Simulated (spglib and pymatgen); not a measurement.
Simulated powder pattern, Co Kα, λ = 1.79026 Å (kinematic, ideal powder, no thermal factors, no anomalous dispersion; the 14 strongest lines at most, above 1 %, up to 2θ = 90°):

```
2θ (°)  I/Imax (%)
------  ----------
27.67           14
31.35           11
38.94           85
42.30          100
42.84           33
48.93           52
51.29           37
55.36           26
59.70           10
66.63           10
72.44           14
76.97           29
78.48          8.9
80.33           36
```

Which structure gives this pattern?
A. NdSnIr, P-62m (No. 189), a = b = 7.4437 Å, c = 4.1890 Å, α = β = 90.00°, γ = 120.00°
B. HoSnGe, Cmcm (No. 63), a = 4.2113 Å, b = 16.5361 Å, c = 4.0277 Å, α = β = γ = 90.00°
C. HoSnAu, P6₃mc (No. 186), a = b = 4.5994 Å, c = 7.3906 Å, α = β = 90.00°, γ = 120.00°
D. HoSnIr, P-62m (No. 189), a = b = 7.4878 Å, c = 3.8539 Å, α = β = 90.00°, γ = 120.00°

D, HoSnIr, P-62m (No. 189), a = b = 7.4878 Å, c = 3.8539 Å, α = β = 90.00°, γ = 120.00°

Other candidates: HoSnGe, DFT-relaxed, Materials Project mp-1077485; NdSnIr, DFT-relaxed, Materials Project mp-1205749; HoSnAu, DFT-relaxed, Materials Project mp-568814.

Coordinates from mp-1079423 of the Materials Project (computed, not measured). Worked out with spglib and pymatgen to 0.01 Å.
